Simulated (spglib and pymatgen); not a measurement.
This cell was written in a non-standard basis with a shifted origin.

```
Dy2Ga8Fe
1.0
    4.26392     0.00000     0.00000
    4.26392     4.26392    11.16460
    0.00000     0.00000    11.16460
Dy Fe Ga
2 1 8
Cartesian
  1.48312   0.59205   8.78207
  1.48312   0.59205   4.39305
  1.48312   0.59205  12.16986
  3.61508   0.59205  10.89352
  3.61508   2.72401  15.54168
  3.61508   2.72401   8.79804
  5.74704   2.72401  13.44620
  5.74704   2.72401  10.89352
  3.61508   0.59205   2.28160
  5.74704   2.72401  17.75216
  3.61508   0.59205   6.58756
```

**Question.** Reduce this cell to its standard setting and name the space group.

**Answer.** Tetragonal, point group 4/mmm, Pearson symbol tP11; the primitive cell holds 11 atoms. Sites, in one of the equivalent choices of origin:

Space group P4/mmm (No. 123); a = b = 4.2639 Å, c = 11.1646 Å, α = β = γ = 90.00°

```tsv
atom	site	symmetry	x	y	z
Dy	2g	4mm	0.0000	0.0000	0.3034
Ga	4i	2mm.	0.0000	0.5000	0.1143
Ga	2e	mmm.	0.0000	0.5000	0.5000
Ga	2h	4mm	0.5000	0.5000	0.3020
Fe	1a	4/mmm	0.0000	0.0000	0.0000
```

Coordinates from mp-1102259 of the Materials Project (computed, not measured). Analysis: spglib and pymatgen, 0.01 Å.
